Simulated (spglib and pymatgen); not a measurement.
Space group C2/m (No. 12); a = 13.0099 Å, b = 3.5349 Å, c = 9.3996 Å, α = 90.00°, β = 103.85°, γ = 90.00°

| atom | site | symmetry | x | y | z |
|---|---|---|---|---|---|
| Mn | 4i | m | 0.2172 | 0.0000 | 0.1659 |
| Mn | 4i | m | 0.3431 | 0.0000 | 0.5498 |
| Mn | 4i | m | 0.4322 | 0.0000 | 0.2876 |
| Mn | 2c | 2/m | 0.5000 | 0.5000 | 0.5000 |
| Mn | 2a | 2/m | 0.0000 | 0.0000 | 0.0000 |
| As | 4i | m | 0.0625 | 0.0000 | 0.2733 |
| As | 4i | m | 0.1865 | 0.0000 | 0.6534 |
| As | 4i | m | 0.3617 | 0.0000 | 0.0208 |

Problem. Which reflections appear in the electron diffraction pattern down [101]?

Solution. one of each Friedel pair, out to 0.74 1/Å (kinematic intensities, thin crystal, no double diffraction; above 0.5 % of the strongest):

| hkl | g (1/Å) | d (Å) | I (%) |
|---|---|---|---|
| 2 0 -2 | 0.238 | 4.208 | 0.6 |
| 1 1 -1 | 0.307 | 3.259 | 0.9 |
| 1 -1 -1 | 0.307 | 3.259 | 0.9 |
| 3 1 -3 | 0.455 | 2.197 | 7.5 |
| 3 -1 -3 | 0.455 | 2.197 | 7.5 |
| 4 0 -4 | 0.475 | 2.104 | 5.9 |
| 020 | 0.566 | 1.767 | 100 |
| 5 1 -5 | 0.658 | 1.520 | 1.2 |
| 5 -1 -5 | 0.658 | 1.520 | 1.2 |
| 6 0 -6 | 0.713 | 1.403 | 8.3 |
| 4 2 -4 | 0.739 | 1.353 | 2.4 |
| 4 -2 -4 | 0.739 | 1.353 | 2.4 |

Structure: Materials Project mp-9305, relaxed with DFT. Worked out with spglib and pymatgen to 0.01 Å.
